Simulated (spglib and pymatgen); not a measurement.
**SiH8(NF3)2: a form to analyse**

A powder of SiH$_{8}$(NF$_{3}$)$_{2}$ is hexagonal.

Simulated powder pattern, Mo Kα, λ = 0.71073 Å (kinematic, ideal powder, no thermal factors, no anomalous dispersion; the 18 strongest lines at most, above 1 %, up to 2θ = 45°):

```
2θ (°)  I/Imax (%)
------  ----------
7.92            26
8.47            25
8.99           100
11.61           26
13.75           10
16.45           19
16.99           13
18.03           67
20.41           24
22.74          7.4
23.34          7.7
24.69           10
26.67           12
27.19           16
27.70           14
29.17          9.4
30.12           12
35.33           15
```

Task: Index the lines and give the lattice centring and cell parameters.

Result: Centring P, a = b = 5.939 Å, c = 9.621 Å, α = β = 90.00°, γ = 120.00°. Lines: 7.92° (1 0 -1 0), 8.47° (0002), 8.99° (1 0 -1 1), 11.61° (1 0 -1 2), 13.75° (1 1 -2 0), 16.45° (2 0 -2 1), 16.99° (0004), 18.03° (2 0 -2 2), 20.41° (2 0 -2 3), 22.74° (2 1 -3 2)+(1 0 -1 5), 23.34° (2 0 -2 4), 24.69° (2 1 -3 3), 26.67° (2 0 -2 5), 27.19° (3 0 -3 3)+(2 1 -3 4), 27.70° (2 2 -4 0), 29.17° (1 1 -2 6)+(3 1 -4 1), 30.12° (2 1 -3 5)+(3 1 -4 2), 35.33° (3 2 -5 1)+(3 0 -3 6). The structure behind the pattern has space group P6₃mc (No. 186); the lines alone need not fix it.

Structure: Materials Project mp-759722, relaxed with DFT. (spglib and pymatgen; tolerance 0.01 Å.)
